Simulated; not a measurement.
The molecule NaMg-, multiplicity 3 (an upper state: multiplicity 1 came lower at CCSD(T)/def2-TZVPP on PBE0 minima).

Seven points along R, fitted to fifth degree in 1/R; most abundant isotopes. In def2 and cc sets the state is the lowest found near the PBE0 minimum, followed along R.

Run with an electronic-structure code.

Energies at PBE0/def2-TZVPP:

| R (Å) | E (hartree) |
|---|---|
| 2.974486 | -362.14331334 |
| 3.054445 | -362.14391224 |
| 3.128008 | -362.14420161 |
| 3.211165 | -362.14428294 |
| 3.294323 | -362.14415492 |
| 3.390274 | -362.14380583 |
| 3.502217 | -362.14319786 |

Q: With a reduced mass of 11.7384 u, find the minimum, the force constant and the constants.

A: A fifth-degree polynomial in 1/R puts the minimum at r_e = 3.1988 Å with force constant 13.6 N/m. Then ω_e = (1/2πc)√(k/μ) = 140 cm⁻¹ and B_e = h/(8π²cμr_e²) = 0.1403 cm⁻¹; the cubic and quartic terms give α_e = 0.0017 and ω_e x_e = 1.3 cm⁻¹.
